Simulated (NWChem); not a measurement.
|  | SMILES | formula | geometry optimised at |
|---|---|---|---|
| A | FC1(F)CCO1 | C3H4F2O | B3LYP/6-31G* (spherical d) |
| B | C=C1OCB1F | C3H4BFO | B3LYP/6-31G* (spherical d) |
| C | CC#CB(O)F | C3H4BFO | B3LYP/6-31G* (spherical d) |
| D | FB1CC(C1)=O | C3H4BFO | B3LYP/6-31G* (spherical d) |

Rank by dipole moment, lowest first, as NWChem gives it at Hartree-Fock/def2-TZVP. Flexible species stand in one conformer each, which need not be the lowest.

B (0.69 D), C (1.09 D), D (2.30 D), A (3.87 D)
